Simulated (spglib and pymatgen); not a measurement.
## YB2Rh2C: a form to analyse

Input:

```cif
data_CB2Rh2Y
_chemical_formula_sum 'Y1 B2 Rh2 C1'
_space_group_name_H-M_alt 'P 1'
_space_group_IT_number 1
_cell_length_a 5.83228
_cell_length_b 5.83228
_cell_length_c 5.83228
_cell_angle_alpha 141.906
_cell_angle_beta 141.906
_cell_angle_gamma 54.970
loop_
_space_group_symop_operation_xyz
  'x, y, z'
loop_
_atom_site_label
_atom_site_type_symbol
_atom_site_fract_x
_atom_site_fract_y
_atom_site_fract_z
_atom_site_occupancy
Y1 Y 0.00000 0.00000 0.00000 1
B1 B 0.35537 0.35537 0.00000 1
B2 B 0.64463 0.64463 0.00000 1
Rh1 Rh 0.25000 0.75000 0.50000 1
Rh2 Rh 0.75000 0.25000 0.50000 1
C1 C 0.50000 0.50000 0.00000 1
```

Question: What is the symmetry of this crystal? Give space group, standard cell and sites.

Answer: Tetragonal, point group 4/mmm, Pearson symbol tI12; the primitive cell holds 6 atoms. Sites, in one of the equivalent choices of origin:

Space group I4/mmm (No. 139); a = b = 3.8066 Å, c = 10.3480 Å, α = β = γ = 90.00°

```
atom  site  symmetry       x       y       z
----  ----  --------  ------  ------  ------
Y       2a     4/mmm  0.0000  0.0000  0.0000
B       4e       4mm  0.0000  0.0000  0.3554
Rh      4d      -4m2  0.0000  0.5000  0.2500
C       2b     4/mmm  0.0000  0.0000  0.5000
```

Coordinates from mp-12737 of the Materials Project (computed, not measured). (spglib and pymatgen; tolerance 0.01 Å.)
